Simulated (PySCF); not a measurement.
The scaffold CF3-X carries different groups X. Isolated molecules, 0 K electronic values unless said otherwise. Strings in code marks are SMILES.

These are ωB97X-D3(BJ)/def2-TZVP // B3LYP-D3(BJ)/def2-TZVP run with PySCF values and carry that method's errors. Excitations are Tamm–Dancoff values on a coarser integration grid. The basis has no diffuse functions, so Rydberg states are missing or too high.

| species | HOMO–LUMO gap (eV) | S1 excitation (TDA) (eV) | T1 excitation (TDA) (eV) | dipole moment (D) | S1 oscillator strength |
|---|---|---|---|---|---|
| X = methyl (`CC(F)(F)F`) | 16.73 | 11.69 | 11.31 | 2.34 | 0.064 |
| X = fluoro (`FC(F)(F)F`) | 19.98 | 13.76 | – | 0.00 | 0.000 |
| X = iodo | 10.83 | 4.83 | 4.10 | 0.89 | 0.000 |
| X = germyl (`F[C](F)(F)[GeH3]`) | 14.21 | 9.30 | 8.04 | 2.34 | 0.000 |
